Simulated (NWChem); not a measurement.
```
               SMILES     formula  geometry optimised at
-  ------------------  ----------  ---------------------
A  O=C1C[Si@@H](Cl)O1  C2H3ClO2Si          PBE0/def2-SVP
B   C(/[SiH2]Cl)=C/Cl   C2H4Cl2Si          PBE0/def2-SVP
C     C=C(Cl)[SiH2]Cl   C2H4Cl2Si          PBE0/def2-SVP
D   C(Cl)(Cl)=C[SiH3]   C2H4Cl2Si          PBE0/def2-SVP
```

Task: Rank by dipole moment, lowest first, as NWChem gives it at BLYP/def2-TZVP. Flexible species stand in one conformer each, which need not be the lowest.

Result: D (0.67 D), B (1.65 D), C (1.95 D), A (3.58 D)
